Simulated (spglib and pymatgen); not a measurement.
Space group P4/mbm (No. 127); a = b = 7.353 Å, c = 6.359 Å, α = β = γ = 90.00°

| atom | site | symmetry | x | y | z |
|---|---|---|---|---|---|
| K | 4h | m.2m | 0.1765 | 0.3235 | 0.5000 |
| Rb | 2a | 4/m.. | 0.0000 | 0.0000 | 0.0000 |
| Pd | 2d | m.mm | 0.0000 | 0.5000 | 0.0000 |
| F | 8k | ..m | 0.3652 | 0.1348 | 0.2218 |
| F | 2b | 4/m.. | 0.5000 | 0.5000 | 0.5000 |

Do the factor-group analysis of the Γ-point phonons.

Point group 4/mmm, 18 atoms in the primitive cell, 54 modes. Γ = 3A1g + 2A2g + 2B1g + 3B2g + 4Eg + 3A1u + 6A2u + 4B1u + B2u + 11Eu. Acoustic: A2u + Eu. IR active: 5A2u + 10Eu. Raman active: 3A1g + 2B1g + 3B2g + 4Eg. Silent: 2A2g + 3A1u + 4B1u + B2u. (Labels as in phonopy's character tables, standard setting.)

The structure is the DFT-relaxed one (GGA, GGA+U or r2SCAN) of Materials Project entry mp-14334. (spglib and pymatgen; tolerance 0.01 Å.)
